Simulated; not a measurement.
A self-consistent single point of MgSe (Fm-3m, 2 atoms in the cell) with the unnamed code.

Level of theory: PBE with spin-orbit coupling (plane waves, PAW; the unnamed code).

```yaml
crystal:
  lattice:
    - [0.00000, 2.73000, 2.73000]
    - [2.73000, 0.00000, 2.73000]
    - [2.73000, 2.73000, 0.00000]
  atoms:
    - { symbol: Mg, position: [0.00000, 0.00000, 0.00000] }
    - { symbol: Se, position: [0.50000, 0.50000, 0.50000] }
```

Reference input (self-consistent single point, DFT, PBE, plane waves, default PAW files): basis.ecutwfc = 420 eV; kpoints.mp_grid.grid = 8 8 8; hamiltonian.xc = pbe; hamiltonian.pseudopotentials = {kind: paw} (the program's default PAW files); scf.occupations.method = fermi_dirac; scf.occupations.width = 0.01 eV. This run's input differs from it in these lines:

Input for the unnamed code:
```diff
@@ -15,2 +15,5 @@
   pseudopotentials: { kind: paw }
+magnetization:
+  noncollinear: true
+  spin_orbit: true
 scf:
```

Output (repeated stretches shortened):

```
SCF iter   1: F=—  HF=-7395.714250 eV  |F-HF|=—  |Δ(HF+E_count)|=         —  Δρ=4.66e-2  dr2=5.23e-1  dr2_m=0.00e0 (ungated)  ethr=3.10e-3  |M|=0.00e0 ∫|m|=0.00e0 μB  |m|>n=0.0e0 m-floor=0.0e0 τ_xc=0.0e0  β_m=0.30  ⟨swp⟩=8.2  Hψ=3291  notcnv=0
all-band conjugate gradients solve this SCF's bands
preconditioner: auto → none
   [... lines left out ...]
SCF iter   6: F=—  HF=-7395.561299 eV  |F-HF|=—  |Δ(HF+E_count)|=   7.48e-6  Δρ=1.51e-5  dr2=6.05e-8  dr2_m=0.00e0 (ungated)  ethr=3.85e-10  |M|=0.00e0 ∫|m|=0.00e0 μB  |m|>n=0.0e0 m-floor=0.0e0 τ_xc=0.0e0  β_m=0.76  ⟨swp⟩=8.1  Hψ=2663  notcnv=0
SCF iter   7: F=-7395.561299 eV  HF=-7395.561299 eV  |F-HF|=1.79e-9  |Δ(HF+E_count)|=   3.93e-8  Δρ=2.49e-6  dr2=1.93e-9  dr2_m=0.00e0 (ungated)  ethr=2.33e-10  |M|=0.00e0 ∫|m|=0.00e0 μB  |m|>n=0.0e0 m-floor=0.0e0 τ_xc=0.0e0  ⟨swp⟩=2.2  Hψ=1729  notcnv=0
SCF 1 converged in 7 iterations: F = -7395.561299 eV  dr2 = 1.93e-9
Magnetization: |M| = 0.0000 μB,  M = (+0.0000, +0.0000, +0.0000) μB
Absolute magnetization: 0.0000 μB (∫|m|)
  site 0: m = (+0.0000, +0.0000, +0.0000) μB, |m| = 0.0000 μB  (R = 1.13 Å)
  site 1: m = (+0.0000, +0.0000, +0.0000) μB, |m| = 0.0000 μB  (R = 1.13 Å)
Free energy (F): -7395.561299 eV
Internal energy: -7395.561299 eV  (E = F + TS)
E sigma→0 (E₀):  -7395.561299 eV
Fermi energy:    8.676630 eV
--- Forces (eV/Å), atoms counted from 1 ---
  atom   1  Mg     0.00000000    -0.00000000     0.00000000
  atom   2  Se     0.00000000    -0.00000000    -0.00000000
--- Stress (GPa, compression-positive) ---
        1.703819       0.000000       0.000000
        0.000000       1.703819       0.000000
       -0.000000       0.000000       1.703819
  P = ⅓ Tr σ = 1.7038 GPa (17.038 kbar)
  The stress holds the Pulay correction. Without it, at fixed plane waves, as pw.x and ABINIT print it: P = 1.6968 GPa
```

The run converged in 7 iterations. Against the reference run the pressure moves little (1.69 to 1.70 GPa) and the gap on the mesh goes from 1.817 to 1.678 eV.

The starting cell has typed, rounded lattice constants, without a prior relaxation at this level. The unnamed code's pressure includes its estimate of the finite-basis (Pulay) stress.
